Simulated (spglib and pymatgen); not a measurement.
Space group R-3c, hexagonal axes (No. 167); a = 14.6648 Å, b = 14.6648 Å, c = 9.8071 Å, α = 90.00°, β = 90.00°, γ = 120.00°

```tsv
atom	site	symmetry	x	y	z
Te	36f	1	0.0782	0.1734	0.0951
Ir	6a	32	0.0000	0.0000	0.2500
Cl	18e	.2	0.2642	0.2642	0.2500
```

Q: How many optical modes are there at Γ, of which symmetry, and which show in IR and Raman spectra?

A: Point group -3m, 20 atoms in the primitive cell, 60 modes. Γ = 4A1g + 6A2g + 10Eg + 4A1u + 6A2u + 10Eu. Acoustic: A2u + Eu. IR active: 5A2u + 9Eu. Raman active: 4A1g + 10Eg. Silent: 6A2g + 4A1u. (Labels as in phonopy's character tables, standard setting.)

The structure is the DFT-relaxed one (GGA, GGA+U or r2SCAN) of Materials Project entry mp-1105647. By spglib and pymatgen, symprec 0.01 Å.
